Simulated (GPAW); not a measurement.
**V2CCl2 MXene monolayer: simulated STM images**

Wanted: filled- and empty-state images of V2CCl2 MXene monolayer, with its work function.

Calculated with GPAW 26.7.0; GPAW, PAW setups; layer in a repeated cell with vacuum, relaxation of atoms and in-plane cell, in the first sound run; inputs show where later runs differ.

## (1) Starting point

The cell holds 5 atoms: 2 Cl, 2 V and 1 C. Cell: a = 3.012 Å, b = 3.012 Å, c = 19.676 Å, α = 90.0°, β = 90.0°, γ = 120.0°. Vacuum lies along c.

As a file:

```cif
data_structure
_symmetry_space_group_name_H-M 'P 1'
_symmetry_Int_Tables_number 1
_cell_length_a 3.0122
_cell_length_b 3.0122
_cell_length_c 19.6763
_cell_angle_alpha 90.000
_cell_angle_beta 90.000
_cell_angle_gamma 120.000
_cell_volume 154.61
loop_
_atom_site_label
_atom_site_type_symbol
_atom_site_fract_x
_atom_site_fract_y
_atom_site_fract_z
_atom_site_occupancy
Cl1 Cl 0.33333 0.66667 0.35576 1
V2 V 0.66667 0.33333 0.43960 1
C3 C 0.00000 0.00000 0.50000 1
V4 V 0.33333 0.66667 0.56040 1
Cl5 Cl 0.66667 0.33333 0.64424 1
```

## (2) Relaxing the atoms

The atoms are relaxed first, since the surface dipole, and with it the work function, follows the positions of the outer layers.

run.py reads:

```python
import json
import numpy as np
from ase import Atoms
from ase.filters import FrechetCellFilter
from ase.optimize import BFGS
from gpaw import GPAW, PW

slab = Atoms(
    ['Cl', 'V', 'C', 'V', 'Cl'],
    positions=[
        [-0.00000, 1.73907, 7.00000],
        [1.50608, 0.86953, 8.64962],
        [0.00000, 0.00000, 9.83814],
        [-0.00000, 1.73907, 11.02665],
        [1.50608, 0.86953, 12.67628]],
    cell=[[3.01215, 0.0, 0.0], [-1.50608, 2.6086, 0.0], [0.0, 0.0, 19.6763]],
    pbc=[True, True, True],
    magmoms=[0.0, 2.0, 0.0, 2.0, 0.0])

slab.calc = GPAW(mode=PW(600), xc='PBE', kpts={'size': (12, 12, 1), 'gamma': True},
                 occupations={'name': 'fermi-dirac', 'width': 0.05}, nbands='160%',
                 convergence={'density': 1e-05}, maxiter=200,
                 symmetry={'tolerance': 1e-3}, txt='slab.txt')
result = {}
# The in-plane cell is free; stress needs a cell that repeats along all three vectors
path = []
opt = BFGS(FrechetCellFilter(slab, mask=[1, 1, 0, 0, 0, 1]), maxstep=0.2)
opt.attach(lambda: path.append((slab.get_potential_energy(), slab.positions.tolist(), slab.get_forces().tolist())))
result['relaxed'] = bool(opt.run(fmax=0.02, steps=45))
result['path'] = path
result['cell'] = slab.cell.tolist()
print('in-plane lattice', slab.cell.cellpar().round(4)[[0, 1, 5]])
energy = slab.get_potential_energy()
fermi = slab.calc.get_fermi_level()
v = slab.calc.get_electrostatic_potential().mean((0, 1)) - fermi
n = slab.calc.get_pseudo_density().mean((0, 1))
L = slab.cell[2, 2]
z = np.arange(len(v)) * L / len(v)
low, high = slab.positions[:, 2].min(), slab.positions[:, 2].max()
below, above = np.interp([low - 4.8, high + 4.8], z, v)
slopes = [np.interp(x, z, np.gradient(v, z)) for x in (low - 4.8, high + 4.8)]
eps = np.array([[slab.calc.get_eigenvalues(k, s) for k in range(len(slab.calc.get_ibz_k_points()))]
                for s in range(slab.calc.get_number_of_spins())]) - fermi
top, bottom = eps[eps < 0].max(), eps[eps > 0].min()
dipole = slab.get_dipole_moment()[2]
print(f'energy {energy:.4f} eV, Fermi level {fermi:.4f} eV, dipole {dipole:.5f} e A')
print(f'potential 4.8 A off the faces, from the Fermi level: lower {below:.4f} eV, upper {above:.4f} eV')
print(f'slope of the potential there: lower {slopes[0]:.5f}, upper {slopes[1]:.5f} eV/A')
print(f'nearest levels on the mesh: {top:.4f} and {bottom:.4f} eV')
print('magnetic moment', round(slab.get_magnetic_moment(), 3))
result.update(energy=energy, fermi=fermi, dipole=dipole, below=below, above=above, slopes=slopes, edges=[top, bottom],
              z=z.tolist(), v=v.tolist(), n=n.tolist(), positions=slab.positions.tolist(),
              forces=slab.get_forces(apply_constraint=False).tolist(), moments=slab.get_magnetic_moments().tolist())
json.dump(result, open('result.json', 'w'))
```

On the command line:

```bash
> OMP_NUM_THREADS=1 OPENBLAS_NUM_THREADS=1 python run.py
```

The program printed:

```text
Step          Energy          fmax
BFGS:    0      -33.428189        2.914325
BFGS:    1      -33.682353        2.420062
BFGS:    2      -33.710733        2.571700
BFGS:    3      -34.006466        0.855538
BFGS:    4      -34.042836        0.705012
BFGS:    5      -34.181633        0.752748
BFGS:    6      -34.268910        0.684368
BFGS:    7      -34.294907        0.331052
BFGS:    8      -34.300512        0.138695
BFGS:    9      -34.302751        0.071156
BFGS:   10      -34.304358        0.048917
BFGS:   11      -34.304827        0.044836
BFGS:   12      -34.304879        0.022638
BFGS:   13      -34.304932        0.015657
in-plane lattice [  3.1982   3.1982 120.0001]
energy -34.2912 eV, Fermi level 0.5140 eV, dipole -0.00034 e A
potential 4.8 A off the faces, from the Fermi level: lower 4.7089 eV, upper 4.7106 eV
slope of the potential there: lower -0.00032, upper -0.00038 eV/A
nearest levels on the mesh: -0.0034 and 0.0204 eV
magnetic moment 0.0
```

Elapsed: 15 min, on 1 thread of AMD EPYC 9B45 (Zen 5), shared host; peak memory 0.79 GiB.

This step gave:

| Quantity | Value |
| --- | --- |
| dipole along the normal | -3.43e-4 e·Å |
| levels nearest the Fermi level on the mesh | -0.003400, 0.02040 eV from the Fermi level |
| sum of the site moments | 0 μB |

The electrostatic potential energy of an electron (without an applied field's), less the Fermi level, planar mean oscillates, so the rows of the table below give means over windows of 1.49 Å about each position, cut where the curve ends. Its maxima inside the range that stand out by 2 % of the span (Å: eV): 8.0: -3.44, 9.5: -10.8, 10.2: -10.8, 11.7: -3.44. Its minima: 7.2: -19.0, 9.0: -15.0, 9.8: -13.8, 10.7: -15.0, 12.5: -19.0.

Electrostatic potential energy of an electron (without an applied field's), less the Fermi level, planar mean against z; means over each step:

| z (Å) | electrostatic potential energy of an electron (without an applied field's), less the Fermi level, planar mean (eV) |
| --- | --- |
| 0.74 | 4.71 |
| 2.23 | 4.71 |
| 3.72 | 4.71 |
| 5.21 | 4.57 |
| 6.70 | -6.13 |
| 8.19 | -8.37 |
| 9.68 | -12.3 |
| 11.17 | -9.25 |
| 12.66 | -8.82 |
| 14.15 | 4.33 |
| 15.64 | 4.71 |
| 17.13 | 4.71 |
| 18.62 | 4.71 |

The pseudo valence density, planar mean oscillates, so the rows of the table below give means over windows of 1.41 Å about each position, cut where the curve ends. Its maxima inside the range that stand out by 2 % of the span (Å: e/Å³): 7.6: 0.558, 9.0: 1.74, 10.7: 1.74, 12.1: 0.558. Its minima: 8.1: 0.325, 9.8: 0.625, 11.6: 0.325.

Pseudo valence density, planar mean against z; means over each step:

z (Å), pseudo valence density, planar mean (e/Å³) and a bar:
```
     3.52       0.00 
     4.93       0.00 
     6.34       0.22 ######
     7.75       0.47 #############
     9.16       1.08 ##############################
    10.57       1.08 ##############################
    11.98       0.46 #############
    13.39       0.20 ######
    14.80       0.00 
    16.21       0.00
```

The relaxation lowered the energy of the cell by 0.878 eV (energies extrapolated to zero smearing; the optimiser's log prints free energies). The largest force left on a free atom is 0.016 eV/Å.

## (3) Plane waves, PBE

With the geometry fixed, the planar mean of the potential gives the vacuum level on each side.

This step: GPAW, PAW setups; slab in vacuum (GPAW 26.7.0).

The cell differs from the one that the last finished run ended in (c 19.676 → 19.239 Å).

run.py reads:

```python
import json
import numpy as np
from ase import Atoms
from ase.dft.stm import STM
from gpaw import GPAW, PW

slab = Atoms(
    ['Cl', 'V', 'C', 'V', 'Cl'],
    positions=[
        [0.00000, 1.84650, 7.00000],
        [1.59912, 0.92324, 8.68245],
        [-0.00000, 0.00000, 9.61942],
        [0.00000, 1.84650, 10.55637],
        [1.59912, 0.92324, 12.23883]],
    cell=[[3.19822, 0.0, 0.0], [-1.59912, 2.76974, 0.0], [0.0, 0.0, 19.2388]],
    pbc=[True, True, False],
    magmoms=[0.0, 2.0, 0.0, 2.0, 0.0])

slab.calc = GPAW(mode=PW(500), xc='PBE', kpts={'size': (12, 12, 1), 'gamma': True},
                 occupations={'name': 'fermi-dirac', 'width': 0.05}, nbands='160%',
                 convergence={'density': 1e-05}, maxiter=200,
                 poissonsolver={'dipolelayer': 'xy'},
                 symmetry={'tolerance': 1e-3}, txt='slab.txt')
result = {}
energy = slab.get_potential_energy()
fermi = slab.calc.get_fermi_level()
v = slab.calc.get_electrostatic_potential().mean((0, 1)) - fermi
n = slab.calc.get_pseudo_density().mean((0, 1))
L = slab.cell[2, 2]
z = np.arange(len(v)) * L / len(v)
low, high = slab.positions[:, 2].min(), slab.positions[:, 2].max()
below, above = np.interp([low - 4.8, high + 4.8], z, v)
slopes = [np.interp(x, z, np.gradient(v, z)) for x in (low - 4.8, high + 4.8)]
eps = np.array([[slab.calc.get_eigenvalues(k, s) for k in range(len(slab.calc.get_ibz_k_points()))]
                for s in range(slab.calc.get_number_of_spins())]) - fermi
top, bottom = eps[eps < 0].max(), eps[eps > 0].min()
dipole = slab.get_dipole_moment()[2]
print(f'energy {energy:.4f} eV, Fermi level {fermi:.4f} eV, dipole {dipole:.5f} e A')
print(f'potential 4.8 A off the faces, from the Fermi level: lower {below:.4f} eV, upper {above:.4f} eV')
print(f'slope of the potential there: lower {slopes[0]:.5f}, upper {slopes[1]:.5f} eV/A')
print(f'nearest levels on the mesh: {top:.4f} and {bottom:.4f} eV')
print('magnetic moment', round(slab.get_magnetic_moment(), 3))
result.update(energy=energy, fermi=fermi, dipole=dipole, below=below, above=above, slopes=slopes, edges=[top, bottom],
              z=z.tolist(), v=v.tolist(), n=n.tolist(), positions=slab.positions.tolist(),
              forces=slab.get_forces(apply_constraint=False).tolist(), moments=slab.get_magnetic_moments().tolist())

# Images need the states of the whole zone, up to time reversal
slab.calc = slab.calc.fixed_density(symmetry={'point_group': False}, txt='states.txt', nbands='220%',
                                    convergence={'bands': 'CBM+0.8'})
stm = STM(slab)
result['stm'] = []
for bias in [-0.5, 0.5]:
    height = high + 3.0
    current = stm.get_averaged_current(bias, height)
    x, y, h = stm.scan(bias, current)
    i, f = divmod(height / L * stm.ldos.shape[2], 1)
    I = abs((1 - f) * stm.ldos[:, :, int(i)] + f * stm.ldos[:, :, int(i) + 1])
    print(f'bias {bias} V: mean current at 3.0 A {current:.4e}, corrugation {np.ptp(h):.4f} A')
    result['stm'].append(dict(bias=bias, current=current, h=(h - high).tolist(), I=I.tolist()))
json.dump(result, open('result.json', 'w'))
```

The program printed:

```text
energy -34.2637 eV, Fermi level 0.6327 eV, dipole 0.00038 e A
potential 4.8 A off the faces, from the Fermi level: lower 4.7141 eV, upper 4.7059 eV
slope of the potential there: lower 0.00005, upper -0.00005 eV/A
nearest levels on the mesh: -0.0032 and 0.0202 eV
magnetic moment 0.001
bias -0.5 V: mean current at 3.0 A 2.5801e-06, corrugation 0.2429 A
bias 0.5 V: mean current at 3.0 A 1.9733e-05, corrugation 0.1021 A
```

Run time: 5.2 min. Hardware: 1 thread; peak memory 1 GiB.

Numbers from this step:

```yaml
dipole_along_the_normal: 3.76e-4 e·Å
levels_nearest_the_fermi_level_on_the_mesh: -0.003249, 0.02022 eV from the Fermi level
upper_work_function: 4.706 eV
lower_work_function: 4.714 eV
corrugation_minus_0p5: 0.2429 Å
corrugation_0p5: 0.1021 Å
```

The electrostatic potential energy of an electron (without an applied field's), less the Fermi level, planar mean oscillates, so the rows of the table below give means over windows of 1.44 Å about each position, cut where the curve ends. Its maxima inside the range that stand out by 2 % of the span (Å: eV): 7.8: -3.43, 9.2: -10.8, 10.0: -10.8, 11.4: -3.43. Its minima: 7.0: -19.1, 8.7: -15.0, 9.6: -13.8, 10.6: -15.0, 12.2: -19.1.

The electrostatic potential energy of an electron (without an applied field's), less the Fermi level, planar mean by z; means over each step:

z (Å), electrostatic potential energy of an electron (without an applied field's), less the Fermi level, planar mean (eV) and a bar from the least value:
```
     0.72        4.7 ##############################
     2.16        4.7 ##############################
     3.60        4.7 ##############################
     5.04        4.6 ##############################
     6.48       -6.1 ###########
     7.92       -8.1 ########
     9.36      -12.6 
    10.80      -10.1 ####
    12.24      -10.0 #####
    13.68        3.8 ############################
    15.12        4.7 ##############################
    16.56        4.7 ##############################
    18.00        4.7 ##############################
```

Table of pseudo valence density, planar mean by z:

z (Å), pseudo valence density, planar mean (e/Å³) and a bar from the least value:
```
     0.00       0.00 
     0.58       0.00 
     0.96       0.00 
     1.54       0.00 
     2.12       0.00 
     2.50       0.00 
     3.08       0.00 
     3.66       0.00 
     4.04       0.00 
     4.62       0.00 
     5.19       0.01 
     5.58       0.03 
     6.16       0.18 ###
     6.73       0.52 #########
     7.12       0.53 #########
     7.70       0.38 #######
     8.27       0.72 ############
     8.66       1.75 ##############################
     9.23       0.73 #############
     9.81       0.64 ###########
    10.39       1.55 ###########################
    10.77       1.32 #######################
    11.35       0.32 ######
    11.93       0.56 ##########
    12.31       0.50 #########
    12.89       0.31 #####
    13.47       0.05 #
    13.85       0.01 
    14.43       0.00 
    15.01       0.00 
    15.39       0.00 
    15.97       0.00 
    16.55       0.00 
    16.93       0.00 
    17.51       0.00 
    18.08       0.00 
    18.47       0.00 
    19.05       0.00
```

Tip height over the top atom over a1 and a2. Sample bias -0.5 V, constant current at the mean current 3.0 Å over the top atom.

Ten even steps from '0' (2.87 Å) to '9' (3.11 Å):
```
333333344443333333
333333223223333333
333222222222233333
333211111112333444
433210000123345555
532210001223566666
542210012245677776
543210123457888887
642211224678999987
542212245789999987
533223357899999987
533233568999999986
433334678999999876
333335678999998765
333345678999987654
333345678888876543
333345667777665433
233334555655543333
```
Columns: a1 from 0 to 0.944; rows upwards: a2 from 0 to 0.944.

Local density of states summed over the bias window over a1 and a2. Sample bias -0.5 V, constant height 3.0 Å over the top atom.

Ten even steps from '0' (1.82 × 1e-6 arbitrary) to '9' (3.75 × 1e-6 arbitrary):
```
222222233332222222
222222222222222222
222211111111222222
222110000011222333
322100000012233443
322100000122345554
432100001234566665
432100012345677765
432100123457888875
432111234578999875
422112245789999875
322222356899999865
322223467899998764
222223567899987653
222234567888876543
222234566777665432
222233455555543322
122223344444332222
```
Columns: a1 from 0 to 0.944; rows upwards: a2 from 0 to 0.944.

Tip height over the top atom over a1 and a2. Sample bias 0.5 V, constant current at the mean current 3.0 Å over the top atom.

Ten even steps from '_' (2.96 Å) to '@' (3.06 Å):
```
......::::::------------::::::......
......::::..............::::........
..::::......________......::::......
::::::....__________....::::::::::::
--::....____________....::----====--
----..______________..----==++++++==
==--..____________..--==++**####**++
==--..__________..--==**####%%####**
++--..________..--++**##%%%%%%%%##**
==--..........--==**##%%@@@@@@%%##**
==--........--==**##%%@@@@@@@@%%##**
--::::..::::--++##%%@@@@@@@@@@%%##++
--::::::::--==**##%%@@@@@@@@%%##**==
::::..::::--++##%%%%@@@@@@%%%%##++--
........::==++####%%%%%%%%####++==::
........::==++**##########**++==::..
........::--==++********++==--::....
........::----====++====----::......
```
Columns: a1 from 0 to 0.944; rows upwards: a2 from 0 to 0.944.

Local density of states summed over the bias window over a1 and a2. Sample bias 0.5 V, constant height 3.0 Å over the top atom.

Ten even steps from '_' (1.81 × 1e-5 arbitrary) to '@' (2.27 × 1e-5 arbitrary):
```
__........::::::::::::::::........__
....................................
............________................
::........__________........::::::::
::::....____________....::::--------
--::..______________..::----==++==--
--::..____________..::--==++****++==
==::..__________..::==++**######**++
==::..________..::==++##%%%%%%%%##++
==::..........::==++##%%@@@@@@%%##++
--::........::--++##%%@@@@@@@@%%##++
--::......::--==**%%@@@@@@@@@@%%**==
::........::--++##%%@@@@@@@@%%##++--
::......::--==**##%%@@@@@@%%##**==--
........::--++**##%%%%%%%%##**++--::
........::--==++**######**++==--::..
____....::----==++++++++==----::....
____....::::----======----::::....__
```
Columns: a1 from 0 to 0.944; rows upwards: a2 from 0 to 0.944.

The potential is flat to 4.6e-5 eV/Å where it is read, so the vacuum is wide enough.

## (4) What came out

```
work function, upper and lower face : 4.706 and 4.714 eV
dipole along the normal             : 3.8e-4 e Å
corrugation at -0.5 V               : 0.243 Å
corrugation at 0.5 V                : 0.102 Å
```

The corrugation at constant current is largest at -0.5 V, where the tip height varies by 0.24 Å over the cell. Negative sample bias images filled states, positive bias empty ones. The images are of Tersoff-Hamann type: an s-wave tip, no tip-sample forces, heights closer than in a microscope. The starting lattice was a guess from atomic radii; the relaxation moved it by 6 %. The small printed dipole stands for a step of -7.7 meV from the lower to the upper face, and the probes find -8.2 meV; values this small are near the numerical noise of both. One magnetic start was tried; another order may lie lower. The layer's cell and atoms come from the relaxation; spin-orbit coupling and temperature are left out.

[Logs are printed without paths, hosts, clocks, repeated set-up lines and the standing remarks that a program may print on its own settings, such as how far it seeks lower states.]

[Hosts, paths, dates, database ids (printed as entryN), source tags and the programs' standing remarks are cut or masked in the printed files.]
